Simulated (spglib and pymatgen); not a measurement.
**TlHg6Se4Br5 structure problem**

The cell below is in an arbitrary setting: basis, origin, orientation and order of atoms are not standard.

```cif
data_Br10Hg12Se8Tl2
_chemical_formula_sum 'Br10 Hg12 Se8 Tl2'
_space_group_name_H-M_alt 'P 1'
_space_group_IT_number 1
_cell_length_a 11.49108
_cell_length_b 11.49108
_cell_length_c 17.47607
_cell_angle_alpha 139.501
_cell_angle_beta 69.582
_cell_angle_gamma 80.998
loop_
_space_group_symop_operation_xyz
  'x, y, z'
loop_
_atom_site_label
_atom_site_type_symbol
_atom_site_fract_x
_atom_site_fract_y
_atom_site_fract_z
_atom_site_occupancy
Br1 Br 0.35011 0.57444 0.84564 1
Br2 Br 0.23251 0.22124 0.61024 1
Br3 Br 0.42001 0.16754 0.17714 1
Br4 Br 0.48991 0.76064 0.50864 1
Br5 Br 0.85311 0.10944 0.36464 1
Br6 Br 0.60751 0.11384 0.74404 1
Br7 Br 0.98691 0.22564 0.98964 1
Br8 Br 0.08851 0.63884 0.24704 1
Br9 Br 0.75151 0.69624 0.10724 1
Br10 Br 0.92001 0.66754 0.67714 1
Hg1 Hg 0.00581 0.66054 0.45434 1
Hg2 Hg 0.05631 0.05224 0.43764 1
Hg3 Hg 0.78371 0.28284 0.91664 1
Hg4 Hg 0.69721 0.24314 0.11574 1
Hg5 Hg 0.61841 0.61634 0.76294 1
Hg6 Hg 0.68051 0.63444 0.54084 1
Hg7 Hg 0.83421 0.67454 0.89994 1
Hg8 Hg 0.22161 0.71874 0.59134 1
Hg9 Hg 0.35861 0.15014 0.37554 1
Hg10 Hg 0.15951 0.70064 0.81344 1
Hg11 Hg 0.48141 0.18494 0.97874 1
Hg12 Hg 0.14281 0.09194 0.23854 1
Se1 Se 0.84731 0.00044 0.08404 1
Se2 Se 0.99271 0.33464 0.27024 1
Se3 Se 0.77331 0.40604 0.74984 1
Se4 Se 0.40091 0.44684 0.53044 1
Se5 Se 0.51311 0.48264 0.15804 1
Se6 Se 0.43911 0.88824 0.82384 1
Se7 Se 0.06671 0.92904 0.60444 1
Se8 Se 0.32691 0.85244 0.19624 1
Tl1 Tl 0.67001 0.91754 0.42714 1
Tl2 Tl 0.17001 0.41754 0.92714 1
```

Reduce this cell to its standard setting and name the space group.

Tetragonal, point group 4/m, Pearson symbol tI64; the primitive cell holds 32 atoms. Sites, in one of the equivalent choices of origin:

Space group I4/m (No. 87); a = b = 14.9253 Å, c = 9.0910 Å, α = β = γ = 90.00°

| atom | site | symmetry | x | y | z |
|---|---|---|---|---|---|
| Tl | 4d | -4.. | 0.0000 | 0.5000 | 0.2500 |
| Hg | 16i | 1 | 0.0394 | 0.1764 | 0.2622 |
| Hg | 8h | m.. | 0.2395 | 0.1363 | 0.0000 |
| Se | 16i | 1 | 0.2041 | 0.1301 | 0.2768 |
| Br | 2b | 4/m.. | 0.0000 | 0.0000 | 0.5000 |
| Br | 2a | 4/m.. | 0.0000 | 0.0000 | 0.0000 |
| Br | 8h | m.. | 0.4301 | 0.1685 | 0.0000 |
| Br | 8h | m.. | 0.0669 | 0.3125 | 0.0000 |

The structure is the DFT-relaxed one (GGA, GGA+U or r2SCAN) of Materials Project entry mp-1202157. (spglib and pymatgen; tolerance 0.01 Å.)
